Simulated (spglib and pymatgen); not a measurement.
Space group P4₂/mnm (No. 136); a = 8.238 Å, b = 8.238 Å, c = 7.651 Å, α = 90.00°, β = 90.00°, γ = 90.00°

| atom | site | symmetry | x | y | z |
|---|---|---|---|---|---|
| Tb | 4f | m.2m | 0.2969 | 0.2969 | 0.0000 |
| Tb | 4d | -4.. | 0.0000 | 0.5000 | 0.2500 |
| Tb | 4g | m.2m | 0.3487 | 0.3487 | 0.5000 |
| Al | 8j | ..m | 0.1172 | 0.1172 | 0.3077 |

Problem. List the strongest reflections for Cu Kα1 radiation (λ = 1.54056 Å).

Solution. Simulated powder pattern, Cu Kα1, λ = 1.54056 Å (kinematic, ideal powder, no thermal factors, no anomalous dispersion; the 30 strongest lines at most, above 1 %, up to 2θ = 90°):

```tsv
2θ (°)	d (Å)	I/Imax (%)	hkl
15.20	5.825	8.4	(110)
24.14	3.684	48	(210)
27.88	3.198	48	(112)
30.67	2.913	38	(220)
31.90	2.803	100	(202)
32.88	2.722	9.7	(221)
33.75	2.654	79	(212)
34.40	2.605	64	(310)
36.40	2.466	24	(311)
45.35	1.998	16	(410)
47.50	1.913	16	(004)
50.27	1.813	8.0	(402)
51.56	1.771	20	(412)
52.83	1.731	30	(332)
53.97	1.698	16	(214)
55.31	1.660	9.6	(422)
57.14	1.611	11	(431)+(501)
57.61	1.599	13	(224)
58.33	1.581	6.8	(511)
59.95	1.542	23	(314)
62.34	1.488	13	(512)
63.87	1.456	6.3	(440)
66.08	1.413	7.0	(530)
67.64	1.384	11	(433)+(503)
67.77	1.382	9.3	(414)
77.32	1.233	6.8	(622)
78.45	1.218	7.3	(206)
85.35	1.136	8.4	(534)
87.44	1.114	7.8	(552)+(712)
89.45	1.095	6.6	(642)
```

The structure is the DFT-relaxed one (GGA, GGA+U or r2SCAN) of Materials Project entry mp-980938. Analysis: spglib and pymatgen, 0.01 Å.
